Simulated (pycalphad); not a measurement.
**Effect of Al content in Cr-Al**

All values are pycalphad results on the COST 507 light-alloy database (1999) (1 atm), not direct measurements. The data set is of 1999 and partly superseded. Phase fractions are per mole of atoms. Kinetics are ignored, which matters at the lower temperatures.

| alloy | liquidus (°C) | first solid | solidus (°C) | phases at 802 °C |
|---|---|---|---|---|
| Cr-1.63Al (at.%) | 1908 | BCC_A2 | 1908 | BCC_A2 1.00 |
| Cr-2.44Al (at.%) | 1908 | BCC_A2 | 1908 | BCC_A2 1.00 |
| Cr-3.25Al (at.%) | 1908 | BCC_A2 | 1908 | BCC_A2 1.00 |
| Cr-4.88Al (at.%) | 1906 | BCC_A2 | 1905 | BCC_A2 1.00 |
| Cr-6.5Al (at.%) | 1902 | BCC_A2 | 1900 | BCC_A2 1.00 |
| Cr-9.75Al (at.%) | 1893 | BCC_A2 | 1882 | BCC_A2 1.00 |

BCC_A2 is bcc.
